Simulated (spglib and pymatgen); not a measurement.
CeMgNi4 in F-43m

Space group F-43m (No. 216); a = 6.958 Å, b = 6.958 Å, c = 6.958 Å, α = 90.00°, β = 90.00°, γ = 90.00°

| atom | site | symmetry | x | y | z |
|---|---|---|---|---|---|
| Ce | 4b | -43m | 0.5000 | 0.5000 | 0.5000 |
| Mg | 4c | -43m | 0.2500 | 0.2500 | 0.2500 |
| Ni | 16e | .3m | 0.8764 | 0.8764 | 0.8764 |

**Question.** How many optical modes are there at Γ, of which symmetry, and which show in IR and Raman spectra?

**Answer.** Point group -43m, 6 atoms in the primitive cell, 18 modes. Γ = A1 + E + T1 + 4T2. Acoustic: T2. IR active: 3T2. Raman active: A1 + E + 3T2. Silent: T1. (Labels as in phonopy's character tables, standard setting.)

Structure: Materials Project mp-13435, relaxed with DFT. Worked out with spglib and pymatgen to 0.01 Å.
